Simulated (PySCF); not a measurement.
Gas-phase reaction: SnCl₄ + SnH₂ + H₂ = 2 SnH₂Cl₂

Method: PySCF energies (xtb for GFN2) plus ideal-gas RRHO corrections (1 bar). † marks an energy on the PBE0/def2-TZVP geometry and frequencies; other levels use their own. MP2 freezes the core. All species are closed-shell singlets. B3LYP is the form with VWN-RPA correlation. Sn: scalar-relativistic def2 core potential, no spin-orbit coupling. SnH₂, SnH₂Cl₂: computed as isolated molecules; such fragments, hydroxides, amides, oligomers or adducts are transient or little studied in the gas. MP2 isn't extrapolated to the basis-set limit.

```csv
level,"ΔH°(298 K), kJ"
B3LYP/def2-TZVP†,-92
GFN2-xTB,2
MP2/def2-TZVPP†,___
PBE/def2-SVP,-100
PBE/def2-TZVP†,___
PBE0/def2-QZVP†,___
PBE0/def2-SVP†,-117
r2SCAN/def2-TZVP†,-111
ωB97M-V/def2-TZVP†,___
ωB97X-V/def2-TZVP†,-120
```

What belongs in the gaps?


- MP2/def2-TZVPP†, ΔH°(298 K), kJ: -104
- PBE/def2-TZVP†, ΔH°(298 K), kJ: -98
- PBE0/def2-QZVP†, ΔH°(298 K), kJ: -115
- ωB97M-V/def2-TZVP†, ΔH°(298 K), kJ: -109
